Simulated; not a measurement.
The lowest singlet and triplet of C2H2 (SMILES [C]=C); geometries from B3LYP-D3(BJ)/def2-TZVP, each state relaxed from the structure named, with no frequency check.
Singlet at the triplet's geometry (charge 0, multiplicity 1):
```xyz
4

C      0.8289    -0.0094     0.0001
C     -0.4801     0.0054     0.0000
H     -1.0358     0.9448    -0.0006
H     -1.0569    -0.9211     0.0004
```

A positive gap puts the triplet lower; no zero-point energy. R- takes a restricted singlet. The triplet is unrestricted in single-reference levels. Active spaces average the two states.

Frozen-core correlation.

Run with an electronic-structure code (Gaussian orbitals). Each number belongs to the level named beside it.

Task: What is the computed gap E(singlet) − E(triplet), vertical, at the triplet's geometry (R-wB97X-V/def2-TZVPP)?

Result: -49.9 kcal/mol

Task: Give the gap E(singlet) − E(triplet), vertical, at the triplet's geometry at the level FIC-MRCISD+Q on SA-CASSCF(4,4)/cc-pVQZ.

Result: -46.7 kcal/mol

Task: Estimate the gap E(singlet) − E(triplet), vertical, at the triplet's geometry that R-PBE0/def2-TZVPP returns for this input.

Result: -41.3 kcal/mol

The program is an electronic-structure code.
